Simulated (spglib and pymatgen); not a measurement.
**La(In2Ni)3 in Pmmn**

Space group Pmmn, origin choice 1 (No. 59); a = 4.4233 Å, b = 7.6497 Å, c = 11.9690 Å, α = β = γ = 90.00°

```
atom  site  symmetry       x       y       z
----  ----  --------  ------  ------  ------
La      2a       mm2  0.0000  0.0000  0.3227
In      4e       m..  0.5000  0.2070  0.1625
In      4e       m..  0.0000  0.1984  0.5840
In      2b       mm2  0.0000  0.5000  0.2516
In      2a       mm2  0.0000  0.0000  0.0117
Ni      2b       mm2  0.0000  0.5000  0.4670
Ni      4e       m..  0.0000  0.3278  0.0643
```

Task: How many optical modes are there at Γ, of which symmetry, and which show in IR and Raman spectra?

Result: Point group mmm, 20 atoms in the primitive cell, 60 modes. Γ = 10Ag + 3B1g + 7B2g + 10B3g + 3Au + 10B1u + 10B2u + 7B3u. Acoustic: B1u + B2u + B3u. IR active: 9B1u + 9B2u + 6B3u. Raman active: 10Ag + 3B1g + 7B2g + 10B3g. Silent: 3Au. (Labels as in phonopy's character tables, standard setting.)

Task: Which tensor components does the point group allow?

Result: 
* **Point group**: mmm
* **Centre of inversion**: yes
* **Chiral (Sohncke) group**: no
* **Spontaneous polarisation**: forbidden
* **Dielectric tensor**: 3 independent; non-zero ε11, ε22, ε33
* **Piezoelectric tensor**: all zero
* **Elastic tensor**: 9 independent; non-zero C11, C12, C13, C22, C23, C33, C44, C55, C66

(Cartesian frame: a along x, b in the xy plane; Voigt indices.)

Structure: Materials Project mp-607848, relaxed with DFT. By spglib and pymatgen, symprec 0.01 Å.
